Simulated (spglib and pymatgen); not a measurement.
Ho₆Al₇Cu₁₆: one structure

Space group Fm-3m (No. 225); a = b = c = 12.3110 Å, α = β = γ = 90.00°

```tsv
atom	site	symmetry	x	y	z
Ho	24e	4m.m	0.0000	0.0000	0.2905
Al	4a	m-3m	0.0000	0.0000	0.0000
Al	24d	m.mm	0.0000	0.2500	0.2500
Cu	32f	.3m	0.1206	0.1206	0.1206
Cu	32f	.3m	0.3272	0.3272	0.3272
```

Primitive lattice vectors (Å):
```
0.0000  6.1555  6.1555
6.1555  0.0000  6.1555
6.1555  6.1555  0.0000
```

Q: Compute the reciprocal basis b1, b2, b3 (a_i·b_j = 2π δ_ij).

A: rows in 1/Å:
```
-0.5104   0.5104   0.5104
 0.5104  -0.5104   0.5104
 0.5104   0.5104  -0.5104
```

Zone volume 0.5318 Å⁻³.

Q: Reduce the Γ-centred 4×4×4 Monkhorst–Pack mesh by symmetry and time reversal: how many points are left?

A: 8 of 64.

Q: Which high-symmetry points and path would a band plot use?

A: Several could match; the one computed here: the path of Hinuma et al. (seekpath, lattice type cF2): Γ–X, X–U, K–Γ, Γ–L, L–W, W–X.

```tsv
point	k1	k2	k3
Γ	0.0000	0.0000	0.0000
X	0.5000	0.0000	0.5000
U	0.6250	0.2500	0.6250
K	0.3750	0.3750	0.7500
L	0.5000	0.5000	0.5000
W	0.5000	0.2500	0.7500
```

Coordinates from mp-1193845 of the Materials Project (computed, not measured). (spglib and pymatgen; tolerance 0.01 Å.)
